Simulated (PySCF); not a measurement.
Gas-phase reaction: 2 HOI → 2 HI + O2

Method: PySCF energies (xtb for GFN2) plus ideal-gas RRHO corrections (1 bar). † marks an energy on the PBE0/def2-TZVP geometry and frequencies; other levels use their own. CCSD(T) freezes the core. Open shells (unrestricted): O2 (multiplicity 3); the rest are closed-shell singlets. GFN2 has no spin-polarisation term. I: scalar-relativistic def2 core potential, no spin-orbit coupling. CCSD(T) isn't extrapolated to the basis-set limit; its ΔH°(298 K) is 57.5 kJ in def2-SVP and 140.0 kJ in def2-TZVPP. The harmonic model lacks anharmonicity and excited electronic states, which grow with temperature; levels with a mode under 35 cm⁻¹ are left out.

ΔH° and ΔS° at 298 K: CCSD(T)/def2-SVP† 58 kJ, 109 J/K; GFN2-xTB 361 kJ, 108 J/K; HF/def2-TZVP† 34 kJ, 109 J/K; PBE0/def2-QZVP† 139 kJ, 109 J/K.

Q: With the heat capacities included, give log10 K (1 bar) at 800, 1000, 1400, 1600, 2000 K from CCSD(T)/def2-SVP†, GFN2-xTB, HF/def2-TZVP†, PBE0/def2-QZVP†.

A: 
```json
[
 {"T (K)": "800", "CCSD(T)/def2-SVP†": "2.0", "GFN2-xTB": "-17.9", "HF/def2-TZVP†": "3.5", "PBE0/def2-QZVP†": "-3.3"},
 {"T (K)": "1000", "CCSD(T)/def2-SVP†": "2.8", "GFN2-xTB": "-13.2", "HF/def2-TZVP†": "4.0", "PBE0/def2-QZVP†": "-1.4"},
 {"T (K)": "1400", "CCSD(T)/def2-SVP†": "3.7", "GFN2-xTB": "-7.8", "HF/def2-TZVP†": "4.6", "PBE0/def2-QZVP†": "0.7"},
 {"T (K)": "1600", "CCSD(T)/def2-SVP†": "4.0", "GFN2-xTB": "-6.1", "HF/def2-TZVP†": "4.7", "PBE0/def2-QZVP†": "1.3"},
 {"T (K)": "2000", "CCSD(T)/def2-SVP†": "4.4", "GFN2-xTB": "-3.7", "HF/def2-TZVP†": "5.0", "PBE0/def2-QZVP†": "2.2"}
]
```
